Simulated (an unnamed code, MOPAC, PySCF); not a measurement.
Breaking a bond: GaN, triplet.

Methods: AM1, unrestricted, heats of formation (MOPAC); UKS-B3LYP/6-31G* = unrestricted B3LYP/6-31G*, spherical d (PySCF); MRCISD+Q = FIC MRCISD+Q on CASSCF(8,8)/cc-pVDZ, cores with 3d frozen in the unnamed code.

Energies relative to the lowest point of each curve near equilibrium, in kJ/mol; the last columns give the difference from MRCISD+Q:

```tsv
R / Å	AM1	UKS-B3LYP/6-31G*	MRCISD+Q	AM1 − MRCISD+Q	UKS-B3LYP/6-31G* − MRCISD+Q
1.93	23.4	5.2	6.1	17.3	-0.9
2.01	10.6	0.0	0.0	10.6	0.0
2.08	3.6	1.4	0.7	2.9	0.7
2.15	0.0	6.9	5.3	-5.3	1.6
2.32	2.7	30.2	25.7	-23.0	4.5
2.47	14.5	56.4	47.8	-33.3	8.6
2.80	53.3	111.5	90.8	-37.6	20.7
3.11	85.3	146.6	115.3	-30.0	31.3
3.38	102.7	166.0	126.2	-23.5	39.8
3.75	114.5	183.2	—	—	—
4.02	118.2	191.7	—	—	—
4.48	120.6	201.1	—	—	—
4.93	121.0	206.4	—	—	—
5.59	121.2	210.2	—	—	—
6.47	—	211.7	—	—	—
7.52	—	212.0	—	—	—
```

AM1 is furthest from MRCISD+Q at 2.80 (-37.6 kJ/mol, below); its mean absolute difference over the points is 20.4 kJ/mol.

UKS-B3LYP/6-31G* is furthest from MRCISD+Q at 3.38 (39.8 kJ/mol, above); its mean absolute difference over the points is 12.0 kJ/mol.

A dash means that the run gave no value there, or that the column was ended at a point which the program doubted or which failed a test of continuity chosen for this set; such a test can also cut sound points.

The scan ran from 1.49 to 7.52 Å; beyond the distances shown full CI changes its symmetry label. The unrestricted determinant behind UKS-B3LYP/6-31G* is spin-contaminated at 2.80 to 7.52 Å (<S²> up to 3.0, against 2.00 for a pure triplet).
